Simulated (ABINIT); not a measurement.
**Predicting one run from its neighbours: the energy against the mesh, Si (R-3m, 2 atoms in the cell)**

```xyz
2
Lattice="0.0000 2.7074 2.7074 2.7074 0.0000 2.7074 2.7074 2.7074 0.0000" Properties=species:S:1:pos:R:3 pbc="T T T"
Si     0.0289     0.0289     0.0289
Si     1.3537     1.3537     1.3537
```

Level of theory: PBEsol, PAW (JTH v2.0 PBE PAW, files made for PBE) (plane waves; ABINIT).

Base settings: pseudos = [Si.GGA_PBE-JTH.xml]; ecut = 544 eV; pawecutdg = 1088 eV; pawxcdev = 0; ixc = -116133; occopt = 3; tsmear = 0.01 eV; ngkpt = 4 4 4; nshiftk = 1; shiftk = 0 0 0.

The last step of the ladder, which sets the zero, is ngkpt = 12 12 12.

The starting cell has typed, rounded lattice constants, without a prior relaxation at this level. Its lattice was rescaled by up to half a per cent. One atom was moved a little off its site on purpose. The potentials were made for another functional than the one used.

In a gapped crystal the sum over the mesh converges exponentially with the size of the supercell that the mesh stands for: ln(ΔF) = a + b·N.

| ngkpt | divisions along the first axis | F less the last step's (meV/atom) | ln of it |
|---|---|---|---|
| 6 6 6 | 6 | 12.94 | 2.560 |
| 7 7 7 | 7 | 5.11 | 1.631 |
| 8 8 8 | 8 | 2.08 | 0.732 |
| 9 9 9 | 9 | ? | ? |
| 10 10 10 | 10 | 0.33 | -1.109 |

**Question.** Fit the line to the 4 rows given and predict the withheld one.

**Answer.** Means: x̄ = 7.7500, ȳ = 0.95350. Σ(x − x̄)(y − ȳ) = -8.015 and Σ(x − x̄)² = 8.750, so b = -0.9161 and a = ȳ − b·x̄ = 8.0533; each further division cuts the miss by a factor of 2.5. The largest residual of the fitted rows is 0.0096. At x = 9 the line gives -0.192, that is 0.83 meV/atom. The run gave 0.85 meV/atom, a miss of 0.02 meV/atom (2 %). The table is a window of a longer ladder. The rows were chosen because the form fits them, the withheld one included, so this shows the method and is no test of the form.

Left out of this page: 4 runs of the series outside the window shown, repeating another row's setting, or not comparable.
